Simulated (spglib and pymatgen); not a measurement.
Space group P-4m2 (No. 115); a = b = 3.9613 Å, c = 8.7389 Å, α = β = γ = 90.00°

| atom | site | symmetry | x | y | z |
|---|---|---|---|---|---|
| Zr | 2g | 2mm. | 0.0000 | 0.5000 | 0.2608 |
| Sb | 2g | 2mm. | 0.5000 | 0.0000 | 0.3838 |
| Sb | 1a | -4m2 | 0.0000 | 0.0000 | 0.0000 |
| Pd | 1b | -4m2 | 0.5000 | 0.5000 | 0.0000 |

Q: Do the factor-group analysis of the Γ-point phonons.

A: Point group -42m, 6 atoms in the primitive cell, 18 modes. Γ = 2A1 + 4B2 + 6E. Acoustic: B2 + E. IR active: 3B2 + 5E. Raman active: 2A1 + 3B2 + 5E. Silent: none. (Labels as in phonopy's character tables, standard setting.)

Q: Which tensor components does the point group allow?

A: 
| Property | Value |
|---|---|
| Point group | -42m |
| Centre of inversion | no |
| Chiral (Sohncke) group | no |
| Spontaneous polarisation | forbidden |
| Dielectric tensor | 2 independent; non-zero ε11, ε22, ε33 |
| Piezoelectric tensor | 2 independent; non-zero d15, d24, d31, d32 |
| Elastic tensor | 6 independent; non-zero C11, C12, C13, C22, C23, C33, C44, C55, C66 |

(Cartesian frame: a along x, b in the xy plane; Voigt indices.)

Structure: Materials Project mp-1071230, relaxed with DFT. By spglib and pymatgen, symprec 0.01 Å.
